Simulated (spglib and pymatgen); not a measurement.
## Sr4Al6WO16 in I-43m

```cif
data_Al12O32Sr8W2
_chemical_formula_sum 'Sr8 Al12 W2 O32'
_space_group_name_H-M_alt 'I-43m'
_space_group_IT_number 217
_space_group_name_Hall 'I -4 2 3'
_cell_length_a 9.51251
_cell_length_b 9.51251
_cell_length_c 9.51251
_cell_angle_alpha 90.000
_cell_angle_beta 90.000
_cell_angle_gamma 90.000
loop_
_atom_site_label
_atom_site_type_symbol
_atom_site_symmetry_multiplicity
_atom_site_Wyckoff_symbol
_atom_site_fract_x
_atom_site_fract_y
_atom_site_fract_z
_atom_site_occupancy
Sr1 Sr 8 c 0.24632 0.24632 0.24632 1
Al1 Al 12 d 0.00000 0.25000 0.50000 1
W1 W 2 a 0.00000 0.00000 0.00000 1
O1 O 24 g 0.15809 0.15809 0.49795 1
O2 O 8 c 0.39225 0.39225 0.39225 1
```

Do the factor-group analysis of the Γ-point phonons.

Point group -43m, 27 atoms in the primitive cell, 81 modes. Γ = 4A1 + 2A2 + 6E + 8T1 + 13T2. Acoustic: T2. IR active: 12T2. Raman active: 4A1 + 6E + 12T2. Silent: 2A2 + 8T1. (Labels as in phonopy's character tables, standard setting.)

State what symmetry allows for the dielectric, piezoelectric and elastic tensors.


| Quantity | Value |
|---|---|
| Point group | -43m |
| Centre of inversion | no |
| Chiral (Sohncke) group | no |
| Spontaneous polarisation | forbidden |
| Dielectric tensor | 1 independent; non-zero ε11, ε22, ε33 |
| Piezoelectric tensor | 1 independent; non-zero d14, d25, d36 |
| Elastic tensor | 3 independent; non-zero C11, C12, C13, C22, C23, C33, C44, C55, C66 |

(Cartesian frame: a along x, b in the xy plane; Voigt indices.)

Structure: Materials Project mp-19259, relaxed with DFT. Worked out with spglib and pymatgen to 0.01 Å.
